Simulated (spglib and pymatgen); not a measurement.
```cif
data_B2Cr10Si6
_chemical_formula_sum 'Cr10 Si6 B2'
_space_group_name_H-M_alt 'P63/mcm'
_space_group_IT_number 193
_space_group_name_Hall '-P 6c 2'
_cell_length_a 7.02039
_cell_length_b 7.02039
_cell_length_c 4.70746
_cell_angle_alpha 90.000
_cell_angle_beta 90.000
_cell_angle_gamma 120.000
loop_
_atom_site_label
_atom_site_type_symbol
_atom_site_symmetry_multiplicity
_atom_site_Wyckoff_symbol
_atom_site_fract_x
_atom_site_fract_y
_atom_site_fract_z
_atom_site_occupancy
Cr1 Cr 4 d 0.33333 0.66667 0.00000 1
Cr2 Cr 6 g 0.24576 0.24576 0.75000 1
Si1 Si 6 g 0.40072 0.40072 0.25000 1
B1 B 2 b 0.00000 0.00000 0.00000 1
```

Task: List the strongest reflections for Mo Kα radiation (λ = 0.71073 Å).

Result: Simulated powder pattern, Mo Kα, λ = 0.71073 Å (kinematic, ideal powder, no thermal factors, no anomalous dispersion; the 30 strongest lines at most, above 1 %, up to 2θ = 45°):

| 2θ (°) | I/Imax (%) | hkl |
|---|---|---|
| 11.62 | 3.8 | (1 1 -2 0) |
| 13.43 | 9.1 | (2 0 -2 0) |
| 14.51 | 11 | (1 1 -2 1) |
| 17.37 | 9.7 | (0002) |
| 17.79 | 37 | (2 1 -3 0) |
| 18.63 | 20 | (1 0 -1 2) |
| 19.82 | 100 | (2 1 -3 1) |
| 20.20 | 46 | (3 0 -3 0) |
| 20.95 | 80 | (1 1 -2 2) |
| 24.96 | 3.3 | (2 2 -4 1)+(2 1 -3 2) |
| 25.87 | 6.6 | (3 1 -4 1) |
| 27.04 | 3.9 | (4 0 -4 0) |
| 29.26 | 19 | (2 2 -4 2) |
| 30.05 | 3.7 | (3 1 -4 2) |
| 30.82 | 11 | (3 2 -5 1) |
| 31.07 | 13 | (4 1 -5 0) |
| 31.83 | 22 | (2 1 -3 3) |
| 32.32 | 16 | (4 0 -4 2)+(4 1 -5 1) |
| 35.15 | 7.5 | (0004) |
| 36.03 | 5.9 | (4 2 -6 0) |
| 36.47 | 7.2 | (3 3 -6 1) |
| 38.41 | 10 | (5 0 -5 2) |
| 39.03 | 4.1 | (5 1 -6 1) |
| 39.65 | 7.0 | (3 3 -6 2) |
| 39.66 | 4.9 | (2 1 -3 4) |
| 39.86 | 4.3 | (3 2 -5 3) |
| 40.87 | 8.3 | (3 0 -3 4) |
| 43.77 | 3.3 | (5 2 -7 1) |
| 44.53 | 3.4 | (3 3 -6 3) |
| 44.89 | 4.6 | (6 0 -6 2) |

Coordinates from mp-1189692 of the Materials Project (computed, not measured). Analysis: spglib and pymatgen, 0.01 Å.
